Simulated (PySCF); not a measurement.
Gas-phase reaction: SnCl2 + 2 F = SnF2 + Cl2

Method: PySCF energies plus ideal-gas RRHO corrections (1 bar). † marks an energy on the PBE0/def2-TZVP geometry and frequencies. CCSD(T) freezes the core. Open shells (unrestricted): F (multiplicity 2, electronic degeneracy 6); the rest are closed-shell singlets. Spin-orbit splitting is ignored; it lowers the true energy and changes the entropy of F. B3LYP is the form with VWN-RPA correlation. Sn: scalar-relativistic def2 core potential, no spin-orbit coupling. CCSD(T) isn't extrapolated to the basis-set limit; its ΔH°(298 K) is -385.3 kJ in def2-SVP and -444.3 kJ in def2-TZVPP. The harmonic model lacks anharmonicity and excited electronic states, which grow with temperature; levels with a mode under 35 cm⁻¹ are left out. Soft modes under 120 cm⁻¹ make the harmonic entropy rough for SnCl2.

ΔH° and ΔS° at 298 K: B3LYP/def2-TZVP† -466 kJ, -122 J/K; CCSD(T)/def2-SVP† -385 kJ, -122 J/K; M06-2X/def2-TZVP† -467 kJ, -122 J/K; PBE/def2-TZVP† -517 kJ, -122 J/K; PBE0/def2-QZVP† -458 kJ, -122 J/K.

Task: With the heat capacities included, give log10 K (1 bar) at 500, 600, 800, 1200, 1400 K from B3LYP/def2-TZVP†, CCSD(T)/def2-SVP†, M06-2X/def2-TZVP†, PBE/def2-TZVP†, PBE0/def2-QZVP†.

Result: 
```
T (K)  B3LYP/def2-TZVP†  CCSD(T)/def2-SVP†  M06-2X/def2-TZVP†  PBE/def2-TZVP†  PBE0/def2-QZVP†
-----  ----------------  -----------------  -----------------  --------------  ---------------
500                42.3               33.8               42.3            47.6             41.4
600                34.1               27.1               34.2            38.5             33.4
800                23.9               18.6               23.9            27.2             23.3
1200               13.6               10.1               13.7            15.8             13.3
1400               10.7                7.7               10.7            12.6             10.4
```
